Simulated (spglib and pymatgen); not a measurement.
This cell was written in a non-standard basis with a shifted origin.

```cif
data_C2Fe2O6
_chemical_formula_sum 'C2 Fe2 O6'
_space_group_name_H-M_alt 'P 1'
_space_group_IT_number 1
_cell_length_a 10.34063
_cell_length_b 10.34063
_cell_length_c 14.96730
_cell_angle_alpha 15.214
_cell_angle_beta 164.786
_cell_angle_gamma 153.727
loop_
_space_group_symop_operation_xyz
  'x, y, z'
loop_
_atom_site_label
_atom_site_type_symbol
_atom_site_fract_x
_atom_site_fract_y
_atom_site_fract_z
_atom_site_occupancy
C1 C 0.28464 0.43993 0.03187 1
C2 C 0.28464 0.43993 0.53187 1
Fe1 Fe 0.28464 0.43993 0.78187 1
Fe2 Fe 0.28464 0.43993 0.28187 1
O1 O 0.01013 0.98896 0.48284 1
O2 O 0.55916 0.89090 0.08090 1
O3 O 0.83367 0.16542 0.58090 1
O4 O 0.01013 0.16542 0.03187 1
O5 O 0.55916 0.71445 0.53187 1
O6 O 0.73561 0.71445 0.98284 1
```

Problem. Determine the space group and list the independent atoms.

Solution. Trigonal, point group -3m, Pearson symbol hR10; the primitive cell holds 10 atoms. Sites, in one of the equivalent choices of origin:

Space group R-3c, hexagonal axes (No. 167); a = 4.7002 Å, b = 4.7002 Å, c = 14.9673 Å, α = 90.00°, β = 90.00°, γ = 120.00°

```
atom  site  symmetry       x       y       z
----  ----  --------  ------  ------  ------
Fe      6b       -3.  0.0000  0.0000  0.0000
C       6a        32  0.0000  0.0000  0.2500
O      18e        .2  0.2745  0.2745  0.7500
```

Coordinates from mp-18969 of the Materials Project (computed, not measured). Worked out with spglib and pymatgen to 0.01 Å.
